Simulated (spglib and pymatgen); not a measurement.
Space group I4/mmm (No. 139); a = 4.288 Å, b = 4.288 Å, c = 15.463 Å, α = 90.00°, β = 90.00°, γ = 90.00°

| atom | site | symmetry | x | y | z |
|---|---|---|---|---|---|
| Ba | 4e | 4mm | 0.0000 | 0.0000 | 0.3695 |
| Cd | 2a | 4/mmm | 0.0000 | 0.0000 | 0.0000 |

Q: How many optical modes are there at Γ, of which symmetry, and which show in IR and Raman spectra?

A: Point group 4/mmm, 3 atoms in the primitive cell, 9 modes. Γ = A1g + Eg + 2A2u + 2Eu. Acoustic: A2u + Eu. IR active: A2u + Eu. Raman active: A1g + Eg. Silent: none. (Labels as in phonopy's character tables, standard setting.)

Q: Can this crystal be polar, piezoelectric or chiral, and how many independent tensor components has it?

A: 
* **Point group**: 4/mmm
* **Centre of inversion**: yes
* **Chiral (Sohncke) group**: no
* **Spontaneous polarisation**: forbidden
* **Dielectric tensor**: 2 independent; non-zero ε11, ε22, ε33
* **Piezoelectric tensor**: all zero
* **Elastic tensor**: 6 independent; non-zero C11, C12, C13, C22, C23, C33, C44, C55, C66

(Cartesian frame: a along x, b in the xy plane; Voigt indices.)

The structure is the DFT-relaxed one (GGA, GGA+U or r2SCAN) of Materials Project entry mp-8093. (spglib and pymatgen; tolerance 0.01 Å.)
